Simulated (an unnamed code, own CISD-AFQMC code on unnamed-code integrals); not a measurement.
HFSi, SMILES `F[SiH]` (excited triplet) (charge 0, multiplicity 3). This triplet is an excited state, 1.68 eV above the relaxed singlet at the level composite: frozen-core CCSD(T) with HF/cc-pVQZ and the correlation energy extrapolated as X^-3 from cc-pVTZ and cc-pVQZ, plus CCSDT(Q) minus CCSD(T) in cc-pVDZ // PBE0-D3(BJ)/def2-TZVP (unnamed code).

Cartesian coordinates (Å):
SMILES: F[SiH]
```xyz
3

F      1.3319    -0.2321     0.0000
Si    -0.0654     0.5597     0.0000
H     -1.2665    -0.3276     0.0000
```
Charge 0, spin multiplicity 3.

Frozen-core correlation energies in cc-pVDZ at a geometry from PBE0-D3(BJ)/def2-TZVP, on an HF energy of -388.91139 Ha (<S^2> = 2.00). Wave-function levels are from the unnamed code, the walk from an own CISD-AFQMC code on the unnamed code integrals (time step 0.005/Ha, trial state from CCSD amplitudes, largest double 0.04).

```tsv
level	correlation energy (mHa)
MP2	-250.4
CCSD	-265.8
CCSD(T)	-270.5
CCSDT(Q)	-271.7
```

What correlation energy does phaseless AFQMC give, and where does it lie among these levels?

-271.1 ± 0.3 mHa (one standard error). AFQMC minus each level: MP2 -20.7 mHa, CCSD -5.3 mHa, CCSD(T) -0.5 mHa, CCSDT(Q) +0.6 mHa.
